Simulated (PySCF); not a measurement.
Gas-phase reaction: 2 CH₃SiH = SiH₂ + (CH₃)₂Si

Computed with PySCF and rigid-rotor harmonic-oscillator thermochemistry at 1 bar. † marks an energy on the PBE0/def2-TZVP geometry and frequencies; other levels use their own. MP2 and CCSD(T) freeze the core. 6-31G* has spherical d functions here. All species are closed-shell singlets. CH₃SiH, (CH₃)₂Si: computed as isolated molecules; such fragments, hydroxides, amides, oligomers or adducts are transient or little studied in the gas. MP2 isn't extrapolated to the basis-set limit. CCSD(T) isn't extrapolated to the basis-set limit.

```tsv
level	ΔH°(298 K), kJ
CCSD(T)/def2-SVP†	?
HF/6-31G*	?
MP2/def2-TZVPP†	-4
PBE0/def2-QZVP†	?
r2SCAN/def2-TZVP†	-2
LDA/def2-TZVP†	-2
ωB97X-V/def2-TZVP†	-3
```

**Question.** Some entries are withheld; supply them.

**Answer.** 
- CCSD(T)/def2-SVP†, ΔH°(298 K), kJ: -3
- HF/6-31G*, ΔH°(298 K), kJ: -2
- PBE0/def2-QZVP†, ΔH°(298 K), kJ: -1
